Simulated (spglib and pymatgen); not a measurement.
**Er2Pt: one structure**

Space group Pnma (No. 62); a = 7.041 Å, b = 4.707 Å, c = 8.670 Å, α = 90.00°, β = 90.00°, γ = 90.00°

```tsv
atom	site	symmetry	x	y	z
Er	4c	.m.	0.1433	0.2500	0.5807
Er	4c	.m.	0.0092	0.2500	0.1670
Pt	4c	.m.	0.2412	0.2500	0.9074
```

Problem. List the strongest reflections for Cu Kα radiation (λ = 1.54184 Å).

Solution. Simulated powder pattern, Cu Kα, λ = 1.54184 Å (kinematic, ideal powder, no thermal factors, no anomalous dispersion; the 30 strongest lines at most, above 1 %, up to 2θ = 90°):

```tsv
2θ (°)	d (Å)	I/Imax (%)	hkl
30.78	2.905	85	(112)
31.74	2.819	33	(210)
32.77	2.733	24	(202)
33.42	2.681	100	(211)
33.52	2.673	21	(103)
36.48	2.463	71	(013)
38.24	2.354	68	(020)
39.79	2.265	15	(301)
40.38	2.234	14	(203)
41.67	2.167	16	(004)
43.87	2.064	23	(302)
44.38	2.041	28	(311)
44.92	2.018	32	(213)
51.22	1.783	14	(222)
51.75	1.767	12	(123)
56.37	1.632	11	(321)
56.56	1.627	13	(015)
56.83	1.620	10	(223)
57.83	1.594	12	(024)
59.58	1.552	18	(322)
61.48	1.508	16	(314)
64.53	1.444	10	(132)
66.08	1.414	14	(231)
67.98	1.379	12	(033)
70.41	1.337	11	(315)
70.44	1.337	12	(206)
70.66	1.333	17	(511)
80.13	1.198	7.9	(017)
82.95	1.164	7.9	(522)
83.09	1.162	16	(226)
```

The structure is the DFT-relaxed one (GGA, GGA+U or r2SCAN) of Materials Project entry mp-30610. By spglib and pymatgen, symprec 0.01 Å.
